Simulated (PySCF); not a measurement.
C2H6BBr, SMILES CCBBr. Coordinates come from a PBE0-D3(BJ)/def2-SVP optimisation. One conformer was computed; it need not be the lowest.

Question: Give the equilibrium geometry at PBE0-D3(BJ)/def2-SVP (PySCF confirms it by a frequency run) as bond lengths and angles. (The exact figures need the calculation; the answer reports its results.)

Answer: One answer among several that fit: 
Atoms: B1 H2 Br3 C4 C5 H6 H7 H8 H9 H10. Bonds (Å): B1–H2 1.207, B1–Br3 1.912, B1–C4 1.556, C4–C5 1.526, C4–H6 1.103, C4–H7 1.113, C5–H8 1.101, C5–H9 1.101, C5–H10 1.101. Angles (°): H2–B1–Br3 115.4, H2–B1–C4 123.6, Br3–B1–C4 121.0, B1–C4–C5 116.0, B1–C4–H6 111.3, B1–C4–H7 102.6, C5–C4–H6 112.1, C5–C4–H7 109.7, H6–C4–H7 104.1, C4–C5–H8 111.5, C4–C5–H9 111.3, C4–C5–H10 111.8, H8–C5–H9 107.1, H8–C5–H10 107.6, H9–C5–H10 107.3.
Charge 0, spin multiplicity 1.
